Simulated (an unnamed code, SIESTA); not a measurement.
## One structure in several programs: InAs (P1, 2 atoms in the cell)

Self-consistent single point.

```
InAs
1.0
    0.00000     3.05356     3.05356
    3.05356     0.00000     3.05356
    3.05356     3.05356     0.00000
In As
1 1
Direct
  0.75188   0.75550   0.74800
  0.99812   0.99450   0.00200
```

Shared settings, as the unnamed code writes them: kpoints.mp_grid.grid = 6 6 6; magnetization.spin_orbit = true; scf.occupations.method = gaussian; scf.occupations.width = 0.1 eV. Potentials and cutoffs stand in the table.

```json
[
 {"code": "SIESTA", "model": "GGA PBE with spin-orbit coupling, numerical atomic orbitals DZP, PseudoDojo PBE fully relativistic norm-conserving potentials (rewritten from UPF to PSML)", "pressure (GPa)": "–", "largest force (eV/Å)": "0.351", "cutoff": "grid 350 Ry"},
 {"code": "unnamed code", "model": "PBE with spin-orbit coupling, PAW files", "pressure (GPa)": "2.10", "largest force (eV/Å)": "0.362", "cutoff": "default"}
]
```

A dash marks a value that a program does not give, or that is left out as unsure.

The spread over the programs that give each value: largest force within 0.011 eV/Å.

SIESTA uses small atom-centred bases, whose incompleteness enters pressures, forces and empty levels differently from a plane-wave cutoff.

The starting cell comes from a database of computed structures (which also holds hypothetical and non-ambient phases and stackings), without a prior relaxation at this level. Its atoms were displaced at random from the sites of space group no. 216.

Left out of this page: Elk (not drawn, or without a comparable value).

Keys are those of the unnamed code.
